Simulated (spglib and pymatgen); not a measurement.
This cell was written in a non-standard basis with a shifted origin.

```cif
data_La2Ru2Si2
_chemical_formula_sum 'La2 Ru2 Si2'
_space_group_name_H-M_alt 'P 1'
_space_group_IT_number 1
_cell_length_a 9.36838
_cell_length_b 8.35048
_cell_length_c 6.00600
_cell_angle_alpha 111.077
_cell_angle_beta 50.127
_cell_angle_gamma 64.517
loop_
_space_group_symop_operation_xyz
  'x, y, z'
loop_
_atom_site_label
_atom_site_type_symbol
_atom_site_fract_x
_atom_site_fract_y
_atom_site_fract_z
_atom_site_occupancy
La1 La 0.99951 0.30205 0.67059 1
La2 La 0.62635 0.30205 0.54375 1
Ru1 Ru 0.81293 0.80205 0.85717 1
Ru2 Ru 0.81293 0.80205 0.35717 1
Si1 Si 0.47566 0.30205 0.19444 1
Si2 Si 0.15020 0.30205 0.01990 1
```

**Question.** Determine the space group and list the independent atoms.

**Answer.** Tetragonal, point group 4/mmm, Pearson symbol tP6; the primitive cell holds 6 atoms. Sites, in one of the equivalent choices of origin:

Space group P4/nmm, origin choice 1 (No. 129); a = b = 4.247 Å, c = 7.190 Å, α = β = γ = 90.00°

| atom | site | symmetry | x | y | z |
|---|---|---|---|---|---|
| La | 2c | 4mm | 0.0000 | 0.5000 | 0.3134 |
| Si | 2c | 4mm | 0.5000 | 0.0000 | 0.1627 |
| Ru | 2a | -4m2 | 0.0000 | 0.0000 | 0.0000 |

Coordinates from mp-4579 of the Materials Project (computed, not measured). Worked out with spglib and pymatgen to 0.01 Å.
